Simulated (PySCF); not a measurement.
Al2(mu-Cl)2(H)4 (Al₂Cl₂H₄), SMILES [AlH2][Cl].[AlH2][Cl] (of the two monomers; the molecule is their bridged dimer), neutral, multiplicity 1. Atoms are numbered in the order given.

```xyz
8

Al     0.0000     0.0000     1.6427
Al     0.0000     0.0000    -1.6427
Cl     0.0000     1.6366     0.0000
H      1.4169     0.0000     2.3333
H     -1.4169     0.0000     2.3333
Cl     0.0000    -1.6366     0.0000
H      1.4169     0.0000    -2.3333
H     -1.4169     0.0000    -2.3333
```
Charge 0, spin multiplicity 1.

Coordinates come from a PBE0-D3(BJ)/def2-SVP optimisation. The isomer is the one that the SMILES or the coordinates give; other isomers of the formula were not compared.

All values below come from HF/def2-TZVP in PySCF.

Isolated molecule, no solvent.

| Item | Result |
|---|---|
| total energy | -1405.35889 hartree |
| point group | D2h |
| highest occupied level | -11.58 eV |
| lowest empty level | 1.92 eV |
| orbital gap | 13.50 eV |
| dipole moment | 0.00 D |
| quadrupole, principal values (traceless, Buckingham form, about the centre of nuclear charge) | -6.19, 0.44, 5.75 D·Å |
| mean static polarisability | 70.7 bohr³ (10.48 Å³) |
| polarisability, principal values | 63.6, 69.1, 79.5 bohr³ |
